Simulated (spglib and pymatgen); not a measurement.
# SrHfO3: one structure

The cell below is in an arbitrary setting: basis, origin, orientation and order of atoms are not standard.

```
CELL_PARAMETERS angstrom
     -2.34870     4.77245     2.22893
      0.35813     2.51765    -5.17629
    -10.14402    -0.53196     5.53523
ATOMIC_POSITIONS crystal
  Hf 0.04089 0.10734 0.57873
  Hf 0.04089 0.10734 0.07873
  Hf 0.54089 0.60734 0.07873
  Hf 0.54089 0.60734 0.57873
  O  0.83725 0.39682 0.32873
  O  0.83037 0.40370 0.82873
  O  0.30175 0.34648 0.53688
  O  0.25787 0.82432 0.07873
  O  0.82391 0.39036 0.07873
  O  0.24453 0.81786 0.82873
  O  0.78003 0.86820 0.62058
  O  0.25141 0.81098 0.32873
  O  0.36373 0.28450 0.03688
  O  0.71805 0.93018 0.12058
  O  0.75787 0.32432 0.57873
  O  0.32391 0.89036 0.57873
  Sr 0.28140 0.36683 0.32873
  Sr 0.80038 0.84785 0.82873
  Sr 0.78427 0.86396 0.32873
  Sr 0.29751 0.35072 0.82873
```

### Question
Reduce this cell to its standard setting and name the space group.

### Answer
Orthorhombic, point group mmm, Pearson symbol oS40; the primitive cell holds 20 atoms. Sites, in one of the equivalent choices of origin:

Space group Cmcm (No. 63); a = 8.111 Å, b = 8.201 Å, c = 8.159 Å, α = β = γ = 90.00°

```json
[
 {"atom": "Sr", "site": "4c", "symmetry": "m2m", "x": "0.0000", "y": "0.0095", "z": "0.7500"},
 {"atom": "Sr", "site": "4c", "symmetry": "m2m", "x": "0.0000", "y": "0.4934", "z": "0.2500"},
 {"atom": "Hf", "site": "8d", "symmetry": "-1", "x": "0.2500", "y": "0.2500", "z": "0.0000"},
 {"atom": "O", "site": "8g", "symmetry": "..m", "x": "0.2929", "y": "0.2534", "z": "0.2500"},
 {"atom": "O", "site": "8f", "symmetry": "m..", "x": "0.0000", "y": "0.2190", "z": "0.0419"},
 {"atom": "O", "site": "8e", "symmetry": "2..", "x": "0.2830", "y": "0.0000", "z": "0.0000"}
]
```

Coordinates from mp-4673 of the Materials Project (computed, not measured). Analysis: spglib and pymatgen, 0.01 Å.
